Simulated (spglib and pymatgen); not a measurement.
TlGeI3 in Pnma

Space group Pnma (No. 62); a = 10.4102 Å, b = 4.4547 Å, c = 16.5672 Å, α = β = γ = 90.00°

```
atom  site  symmetry       x       y       z
----  ----  --------  ------  ------  ------
Tl      4c       .m.  0.0655  0.7500  0.3263
Ge      4c       .m.  0.1650  0.2500  0.0581
I       4c       .m.  0.0150  0.2500  0.8887
I       4c       .m.  0.1648  0.2500  0.4915
I       4c       .m.  0.2939  0.2500  0.2117
```

Problem. Decompose the zone-centre vibrations into irreducible representations and say which are IR or Raman active.

Solution. Point group mmm, 20 atoms in the primitive cell, 60 modes. Γ = 10Ag + 5B1g + 10B2g + 5B3g + 5Au + 10B1u + 5B2u + 10B3u. Acoustic: B1u + B2u + B3u. IR active: 9B1u + 4B2u + 9B3u. Raman active: 10Ag + 5B1g + 10B2g + 5B3g. Silent: 5Au. (Labels as in phonopy's character tables, standard setting.)

Coordinates from mp-29288 of the Materials Project (computed, not measured). (spglib and pymatgen; tolerance 0.01 Å.)
